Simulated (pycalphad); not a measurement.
Computed with pycalphad from the COST 507 light-alloy database (1999), at 1 atm. The database dates from 1999; later assessments differ in places, in temperatures and in the compounds included. Amounts are mole fractions of atoms.

Task: Give the equilibrium state of W-11.55Ti (at.%) at 2827 °C.

Result: BCC_A2, fraction 0.984, with 10.8 Ti at.%; LIQUID, fraction 0.016, with 54.2 Ti at.%.

BCC_A2 is bcc.
